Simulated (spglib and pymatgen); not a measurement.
# MgTe(PbO₃)₂ structure problem

Space group Fm-3m (No. 225); a = b = c = 8.076 Å, α = β = γ = 90.00°

```csv
atom,site,symmetry,x,y,z
Mg,4a,m-3m,0.0000,0.0000,0.0000
Te,4b,m-3m,0.5000,0.5000,0.5000
Pb,8c,-43m,0.2500,0.2500,0.2500
O,24e,4m.m,0.0000,0.0000,0.2592
```

**Question.** Treat the ions as point charges Mg +2, Te +6, Pb +2, O -2: what are the Madelung potentials and the lattice sum per formula unit?

**Answer.** Ewald energy -387.99 eV per MgTe(PbO3)2 (-37435 kJ/mol). Potentials: Mg (4a) -29.36 V, Te (4b) -59.17 V, Pb (8c) -19.19 V, O (24e) 23.79 V (zero of potential: the cell average). This is the point-charge term alone, without repulsion, polarisation or covalency.

Structure: Materials Project mp-21309, relaxed with DFT. Analysis: spglib and pymatgen, 0.01 Å.
